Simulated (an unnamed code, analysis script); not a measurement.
# TiClO: spin spirals and exchange, part 2 of 2

Does a spiral lie below the collinear start of TiClO, and how stiff are the moments?

unnamed code; PBE with U = 3 eV on Ti d, PAW set soft_2.

So far. Step 3 (Collinear start 2: antiferro +-): It ends antiferromagnetic, with 0.678 μB on the largest site. Step 5 (q = (0, 0, 0)): The largest moment is 0.678 μB, against 0.678 μB in the collinear run.

The database entry behind the starting cell differs from later determinations by our own check (old inner coordinates), so it need not match the best structure at ambient conditions.

### Step 6. q = (0, 0, 0.5)

Level of this step: unnamed-code DFT, spin spiral by the generalised Bloch theorem, no spin-orbit coupling; PBE+U, PAW default (unnamed code).

Only q changes. The cell stays that of the crystal, since the generalised Bloch theorem carries the rotation from cell to cell.

Contents of input.yaml:

```yaml
crystal:
  lattice:
    - [3.38, 0.0, 0.0]
    - [0.0, 3.79, 0.0]
    - [0.0, 0.0, 8.03]
  atoms:
    - { symbol: Ti, position: [0.0, 0.5, 0.122], spin: 0.68, spin_axis: [1.0, 0.0, 0.0] }
    - { symbol: Ti, position: [0.5, 0.0, 0.878], spin: 0.68, spin_axis: [-1.0, 0.0, 0.0] }
    - { symbol: Cl, position: [0.5, 0.5, 0.32] }
    - { symbol: Cl, position: [0.0, 0.0, 0.68] }
    - { symbol: O, position: [0.5, 0.5, 0.935] }
    - { symbol: O, position: [0.0, 0.0, 0.065] }
kpoints:
  mp_grid: { grid: [8, 8, 4] }
hamiltonian:
  xc: pbe
  hubbard: { sites: [{ species: Ti, l: d, u_eff: 3.0 }] }
scf:
  occupations: { method: fermi_dirac, width: 0.05 }
  max_iter: 120
  convergence: { dr2_threshold: 1.0e-08 }
basis:
  ecutwfc: 420.0
magnetization:
  noncollinear: true
  spin_spiral: { q: [0.0, 0.0, 0.5] }
  spin_locking: { lock_directions: true }
checkpoint:
  read: start
```

Run with:

```
dft run input.yaml --threads 2 --pin off --max-ram 8192MiB --backend cpu --events-out ev --progress --plain --runs-dir out
```

Numbers of over 12 decimals in the logs are rounded to 6 here.

Output:

```text
[...]
Crystal: 6 atoms, lattice volume = 102.866 Å³
Basis set: ecut = 420 eV, 2029 PW (Γ)
Bands: 62, of which v1, the nominal top of the filled ones, is band 50 counted from 1 (49 counted from 0)
Symmetry: 1 space group operations
k-points: 256
[...]
SCF iter   8: F=-8297.933935 eV  HF=-8297.933935 eV  |F-HF|=1.03e-9  |Δ(HF+E_count)|=   1.55e-7  Δρ=1.61e-6  dr2=1.57e-10  dr2_m=7.11e-10  ethr=4.23e-12  |M|=2.62e-2 ∫|m|=2.16e0 μB  |m|>n=0.0e0 m-floor=0.0e0 τ_xc=6.8e-3 mc-row=0.0e0  ⟨swp⟩=4.0  Hψ=45897  notcnv=0
SCF 1 converged in 8 iterations: F = -8297.933935 eV  dr2 = 1.57e-10
[...]
SCF converged after 8 iterations
[...]
Magnetization: |M| = 0.0262 μB,  M = (+0.0000, -0.0262, -0.0000) μB
Absolute magnetization: 2.1388 μB (∫|m|, with the PAW one-centre terms)
  site 0: m = (+0.6781, -0.0003, -0.0000) μB, |m| = 0.6781 μB  (R = 0.80 Å)
  site 1: m = (-0.6781, -0.0003, +0.0000) μB, |m| = 0.6781 μB  (R = 0.80 Å)
  site 2: m = (+0.0035, -0.0028, +0.0000) μB, |m| = 0.0045 μB  (R = 0.96 Å)
  site 3: m = (-0.0035, -0.0028, +0.0000) μB, |m| = 0.0045 μB  (R = 0.96 Å)
  site 4: m = (+0.0286, -0.0006, +0.0000) μB, |m| = 0.0286 μB  (R = 0.80 Å)
  site 5: m = (-0.0286, -0.0006, +0.0000) μB, |m| = 0.0286 μB  (R = 0.80 Å)
--- Magnetisation constraints (ε_frz = 1.0e-4 eV) ---
[...]
0     per_site_axis  ê (+1.000, +0.000, +0.000) ≥0.00  (+0.678, -0.000, -0.000)  2.74e-4      (+0.0e0, -5.5e-4, -1.9e-10)  1.000  0    yes
  1     per_site_axis  ê (-1.000, +0.000, +0.000) ≥0.00  (-0.678, -0.000, +0.000)  2.74e-4      (+0.0e0, -5.5e-4, +3.0e-10)  1.000  0    yes
Free energy (F): -8297.933935 eV
[...]
Internal energy: -8297.933935 eV  (E = F + TS)
E sigma→0 (E₀):  -8297.933935 eV
Fermi energy:    7.659868 eV
[...]
```

It took 4.6 min on 2 threads of Arm Neoverse V2, shared host; peak memory 3.6 GiB.

The energy of the cell lies 0.074 meV above that at q = 0, and the largest moment is 0.678 μB against 0.678 μB.

### Step 7. q = (0, 0.25, 0)

input.yaml: that of step 6 with these lines changed.

```diff
@@ -25,3 +25,3 @@
   noncollinear: true
-  spin_spiral: { q: [0.0, 0.0, 0.5] }
+  spin_spiral: { q: [0.0, 0.25, 0.0] }
   spin_locking: { lock_directions: true }
```

Output:

```text
[...]
Crystal: 6 atoms, lattice volume = 102.866 Å³
Basis set: ecut = 420 eV, 2029 PW (Γ)
Bands: 62, of which v1, the nominal top of the filled ones, is band 50 counted from 1 (49 counted from 0)
Symmetry: 1 space group operations
k-points: 256
[...]
0     per_site_axis  ê (+1.000, +0.000, +0.000) ≥0.00  (+0.678, +0.000, +0.000)  1.80e-9      (+0.0e0, +2.9e-9, +3.6e-9)  1.000  0    yes
  1     per_site_axis  ê (-1.000, +0.000, +0.000) ≥0.00  (-0.678, +0.000, -0.000)  1.37e-9      (+0.0e0, +1.7e-9, -2.7e-9)  1.000  0    yes
Free energy (F): -8297.933651 eV
[...]
Internal energy: -8297.933651 eV  (E = F + TS)
E sigma→0 (E₀):  -8297.933651 eV
Fermi energy:    7.689648 eV
[...]
[key lines of the parts left out:]
SCF converged after 8 iterations
Magnetization: |M| = 0.0000 μB,  M = (+0.0000, +0.0000, +0.0000) μB
```

It took 4.2 min on 2 threads; peak memory 3.6 GiB; 8.4 min of CPU time.

The energy of the cell lies 0.357 meV above that at q = 0, and the largest moment is 0.678 μB against 0.678 μB.

### Step 8. q = (0.25, 0.5, 0)

input.yaml: that of step 7 with these lines changed.

```diff
@@ -25,3 +25,3 @@
   noncollinear: true
-  spin_spiral: { q: [0.0, 0.25, 0.0] }
+  spin_spiral: { q: [0.25, 0.5, 0.0] }
   spin_locking: { lock_directions: true }
```

Output:

```text
[...]
Crystal: 6 atoms, lattice volume = 102.866 Å³
Basis set: ecut = 420 eV, 2029 PW (Γ)
Bands: 62, of which v1, the nominal top of the filled ones, is band 50 counted from 1 (49 counted from 0)
Symmetry: 1 space group operations
k-points: 256
[...]
0     per_site_axis  ê (+1.000, +0.000, +0.000) ≥0.00  (+0.668, -0.000, -0.000)  4.21e-9      (+0.0e0, -2.9e-10, -8.4e-9)  1.000  0    yes
  1     per_site_axis  ê (-1.000, +0.000, +0.000) ≥0.00  (-0.668, -0.000, -0.000)  3.28e-9      (+0.0e0, -1.6e-9, -6.6e-9)   1.000  0    yes
Free energy (F): -8297.956334 eV
[...]
Internal energy: -8297.956334 eV  (E = F + TS)
E sigma→0 (E₀):  -8297.956334 eV
Fermi energy:    7.671251 eV
[...]
[key lines of the parts left out:]
SCF converged after 12 iterations
Magnetization: |M| = 0.0000 μB,  M = (+0.0000, -0.0000, -0.0000) μB
```

It took 5.6 min on 2 threads; peak memory 3.8 GiB.

The energy of the cell lies 22.3 meV below that at q = 0, and the largest moment is 0.668 μB against 0.678 μB.

### Step 9. q = (0.5, 0.5, 0)

input.yaml: that of step 8 with these lines changed.

```diff
@@ -25,3 +25,3 @@
   noncollinear: true
-  spin_spiral: { q: [0.25, 0.5, 0.0] }
+  spin_spiral: { q: [0.5, 0.5, 0.0] }
   spin_locking: { lock_directions: true }
```

Output:

```text
[...]
Crystal: 6 atoms, lattice volume = 102.866 Å³
Basis set: ecut = 420 eV, 2029 PW (Γ)
Bands: 62, of which v1, the nominal top of the filled ones, is band 50 counted from 1 (49 counted from 0)
Symmetry: 1 space group operations
k-points: 256
[...]
0     per_site_axis  ê (+1.000, +0.000, +0.000) ≥0.00  (+0.657, -0.000, +0.000)  3.08e-10     (+0.0e0, -6.2e-10, +1.5e-10)  1.000  0    yes
  1     per_site_axis  ê (-1.000, +0.000, +0.000) ≥0.00  (-0.657, -0.000, -0.000)  1.19e-9      (+0.0e0, -2.4e-9, -1.3e-10)   1.000  0    yes
Free energy (F): -8297.978263 eV
[...]
Internal energy: -8297.978263 eV  (E = F + TS)
E sigma→0 (E₀):  -8297.978263 eV
Fermi energy:    7.610937 eV
[...]
[key lines of the parts left out:]
SCF converged after 11 iterations
Magnetization: |M| = 0.0000 μB,  M = (+0.0000, -0.0000, +0.0000) μB
```

Elapsed: 5.1 min, on 2 threads; peak memory 3.8 GiB.

The energy of the cell lies 44.3 meV below that at q = 0, and the largest moment is 0.657 μB against 0.678 μB.

The other 4 runs of this kind were made alike; their results stand in the table below.

### Step 10. Another try

A test of how the program answers to a changed input.

input.yaml: that of step 9 with these lines changed.

```diff
@@ -18,5 +18,6 @@
 scf:
-  occupations: { method: fermi_dirac, width: 0.05 }
+  occupations: { method: fermi_dirac, width: 0.3 }
   max_iter: 120
   convergence: { dr2_threshold: 1.0e-08 }
+  n_extra_bands: 0
 basis:
@@ -27,3 +28 @@
   spin_locking: { lock_directions: true }
-checkpoint:
-  read: start
```

Run with:

```
dft run input.yaml --threads 4 --pin off --max-ram 16384MiB --backend cpu --events-out ev --progress --plain --runs-dir out
```

Output:

```text
Error: inconsistent input (scf.n_extra_bands, scf.occupations.method): n_bands = 50 leaves no empty band above the 50 bands that the deck's 50 electrons occupy (under non-collinear spin a band holds one electron), and the occupations search for the Fermi level (a smearing at a finite width, or tetrahedra): a level found among occupied bands alone can fill a metal as an insulator; raise scf.n_extra_bands until at least 51 bands are solved (omitted, it auto-derives to 68) (see scf.n_extra_bands in the input reference)
```

The job ended after 0.06 s (4 threads; peak memory 0.083 GiB).

The run ended with an error.

The program's message: “Error: inconsistent input (scf.n_extra_bands, scf.occupations.method): n_bands = 50 leaves no empty band above the 50 bands that the deck's 50 electrons occupy (under non-collinear spin a band holds o …”

The change that led to it: scf.n_extra_bands = 0 and scf.occupations = {"method": "fermi_dirac", "width": 0.3}.

### Step 11. E(q)

```tsv
q (reciprocal lattice)	path length (1/Å)	E(q) − E(0) (meV a magnetic atom)	|m| Ti no. 1 (μB)	|m| Ti no. 2 (μB)
(0, 0, 0)	0.000	0.00	0.68	0.68
(0.25, 0, 0)	0.465	-11.76	0.67	0.67
(0.5, 0, 0)	0.929	-22.42	0.66	0.66
(0.5, 0.25, 0)	1.344	-22.26	0.66	0.66
(0.5, 0.5, 0)	1.758	-22.13	0.66	0.66
(0.25, 0.5, 0)	2.223	-11.16	0.67	0.67
(0, 0.5, 0)	2.688	0.58	0.68	0.68
(0, 0.25, 0)	3.102	0.18	0.68	0.68
(0, 0, 0)	3.517	0.00	0.68	0.68
(0, 0, 0.5)	3.908	0.04	0.68	0.68
```

### Step 12. Results

```json
{"lowest point of the path": "q = (0.5, 0, 0), -22.4 meV a magnetic atom from q = 0", "highest point": "0.581 meV a magnetic atom"}
```

The state at q = (0.5, 0, 0) lies 22.4 meV a magnetic atom below the antiferromagnetic start, so that start is not the lowest state. The moments change by at most 4 % from their size at q = 0, so they are well localised. No spin model is given, since this treatment keeps to cells with one magnetic atom. States with other phases between the sublattices can lie lower than any point of this path. The 9 spiral runs took 39 min of wall time, added up.

[Logs and program files are shortened in this print: banners, set-up blocks, solver, clock and traceback lines can be left out without a mark of their own.]

[Logs are printed without paths, hosts, clocks, repeated set-up lines and the standing remarks that a program may print on its own settings, such as how far it seeks lower states.]

[Hosts, paths, dates, database ids (printed as entryN), source tags and the programs' standing remarks are cut or masked in the printed files.]
